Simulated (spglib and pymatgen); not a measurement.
## Sr$_{2}$SmNbO$_{6}$ structure problem

```cif
data_Nb2O12Sm2Sr4
_chemical_formula_sum 'Sr4 Sm2 Nb2 O12'
_space_group_name_H-M_alt 'P21/c'
_space_group_IT_number 14
_space_group_name_Hall '-P 2ybc'
_cell_length_a 5.89448
_cell_length_b 6.03565
_cell_length_c 10.24871
_cell_angle_alpha 90.000
_cell_angle_beta 124.841
_cell_angle_gamma 90.000
loop_
_space_group_symop_operation_xyz
  'x, y, z'
  '-x, -y, -z'
  '-x, y+1/2, -z+1/2'
  'x, -y+1/2, z+1/2'
loop_
_atom_site_label
_atom_site_type_symbol
_atom_site_symmetry_multiplicity
_atom_site_Wyckoff_symbol
_atom_site_fract_x
_atom_site_fract_y
_atom_site_fract_z
_atom_site_occupancy
Sr1 Sr 4 e 0.25968 0.45641 0.24866 1
Sm1 Sm 2 a 0.00000 0.00000 0.00000 1
Nb1 Nb 2 d 0.50000 0.00000 0.50000 1
O1 O 4 e 0.36591 0.22415 0.05264 1
O2 O 4 e 0.17656 0.03301 0.26839 1
O3 O 4 e 0.26920 0.69014 0.04562 1
```

**Question.** List the strongest reflections for Cu Kα radiation (λ = 1.54184 Å).

**Answer.** Simulated powder pattern, Cu Kα, λ = 1.54184 Å (kinematic, ideal powder, no thermal factors, no anomalous dispersion; the 30 strongest lines at most, above 1 %, up to 2θ = 90°):

```
2θ (°)  d (Å)  I/Imax (%)       hkl
------  -----  ----------  --------
21.07   4.217          16  (-1 1 1)
21.12   4.206         6.9     (002)
29.60   3.018          48     (020)
29.96   2.983         100     (111)
30.06   2.973         100  (-1 1 3)
30.33   2.947          47  (-2 0 2)
35.49   2.529         5.7  (-2 1 1)
42.89   2.109          51  (-2 2 2)
43.01   2.103          28     (004)
52.74   1.736          16     (131)
52.81   1.734          18  (-1 3 3)
53.08   1.725          22     (024)
53.41   1.716          13     (202)
53.59   1.710          22  (-3 1 1)
53.66   1.708         9.9  (-2 0 6)
53.78   1.705          24  (-3 1 5)
61.45   1.509         5.8     (040)
62.25   1.491          14     (222)
62.48   1.486          14  (-2 2 6)
63.09   1.474         6.9  (-4 0 4)
70.06   1.343         5.8  (-2 4 2)
70.57   1.335         7.0  (-3 3 1)
70.74   1.332         6.7  (-3 3 5)
70.75   1.332         8.9     (115)
70.91   1.329         9.0  (-1 1 7)
71.21   1.324         7.2  (-4 2 4)
86.63   1.124         5.3     (313)
87.10   1.119         6.2  (-3 1 9)
87.30   1.117         5.9  (-5 1 3)
87.56   1.114         5.7  (-5 1 7)
```

Structure: Materials Project mp-8496, relaxed with DFT. (spglib and pymatgen; tolerance 0.01 Å.)
